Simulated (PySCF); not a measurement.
H₄Si₂, SMILES [SiH2]=[SiH2] (connectivity only; charge and spin as stated), charge +1, multiplicity 2.

Geometry: PBE-D3(BJ)/def2-TZVP. The spin state was assumed, not searched.

Computed with PBE-D3(BJ)/def2-TZVP (PySCF).

Frequencies are harmonic and unscaled.

Computed normal modes with their intensities:
```csv
mode,ν (cm⁻¹),IR (km/mol),moving atoms (share of kinetic energy)
1,340,8.9,H 98 %
2,345,0.0,H 100 %
3,363,0.0,"H 84 %, Si 16 %"
4,496,0.0,"Si 91 %, H 9 %"
5,498,9.7,H 93 %
6,579,0.0,"H 83 %, Si 17 %"
7,818,101.6,H 95 %
8,901,0.0,H 93 %
9,2208,0.0,H 98 %
10,2210,0.6,H 98 %
11,2255,0.0,H 95 %
12,2264,0.0,H 95 %
```
